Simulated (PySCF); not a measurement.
Isomers of C2H5NO. Isolated molecules, 0 K electronic values unless said otherwise. One relaxed conformer stands for each flexible species; it need not be the lowest. Strings in code marks are SMILES.

These are PBE-D3(BJ)/def2-TZVP // B3LYP-D3(BJ)/def2-TZVP run with PySCF values and carry that method's errors. All candidates: neutral, multiplicity 1. 

```json
{
 "LUMO": "-0.03 eV",
 "HOMO–LUMO gap": "4.96 eV",
 "HOMO": "-4.98 eV"
}
```

### Question
Say which member has these values.
A) `[H]/N=C\OC` (C–O–C–N torsion 0°)
B) `C=C(N)O`
C) `C/N=C\O` (N–C–O–H torsion 0°)
D) `[H]/N=C/CO` (N–C–C–O torsion 0°, C–C–O–H torsion 0°)

### Answer
B, `C=C(N)O`. The others give `[H]/N=C/CO` (N–C–C–O torsion 0°, C–C–O–H torsion 0°): -1.56 eV, 4.60 eV, -6.16 eV; `C/N=C\O` (N–C–O–H torsion 0°): -0.64 eV, 5.38 eV, -6.02 eV; `[H]/N=C\OC` (C–O–C–N torsion 0°): -0.55 eV, 5.90 eV, -6.45 eV
